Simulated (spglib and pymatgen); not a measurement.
```yaml
crystal:
  lattice:
    - [6.28240, -1.89657, 0.00000]
    - [6.28240, 1.89657, 0.00000]
    - [-2.98414, 0.00000, 11.05949]
  atoms:
    - { symbol: Dy, position: [0.69280, 0.69280, 0.79520] }
    - { symbol: Dy, position: [0.30680, 0.30680, 0.19920] }
    - { symbol: Dy, position: [0.99960, 0.99960, 0.99440] }
    - { symbol: Dy, position: [0.11330, 0.11330, 0.43180] }
    - { symbol: Mg, position: [0.88530, 0.88530, 0.57810] }
    - { symbol: S, position: [0.74300, 0.74300, 0.35960] }
    - { symbol: S, position: [0.26720, 0.26720, 0.64680] }
    - { symbol: S, position: [0.33890, 0.33890, 0.94860] }
    - { symbol: S, position: [0.65970, 0.65970, 0.05220] }
    - { symbol: S, position: [0.03610, 0.03610, 0.77650] }
    - { symbol: S, position: [0.96190, 0.96190, 0.21470] }
    - { symbol: S, position: [0.49550, 0.49550, 0.50290] }
```

Q: Compute the reciprocal basis b1, b2, b3 (a_i·b_j = 2π δ_ij).

A: rows in 1/Å:
```
 0.5001  -1.6565   0.1349
 0.5001   1.6565   0.1349
 0.0000   0.0000   0.5681
```

Zone volume 0.9412 Å⁻³.

Q: Reduce the Γ-centred 10×10×4 Monkhorst–Pack mesh by symmetry and time reversal: how many points are left?

A: 117 of 400.

The structure is the DFT-relaxed one (GGA, GGA+U or r2SCAN) of Materials Project entry mp-1225333. By spglib and pymatgen, symprec 0.01 Å.
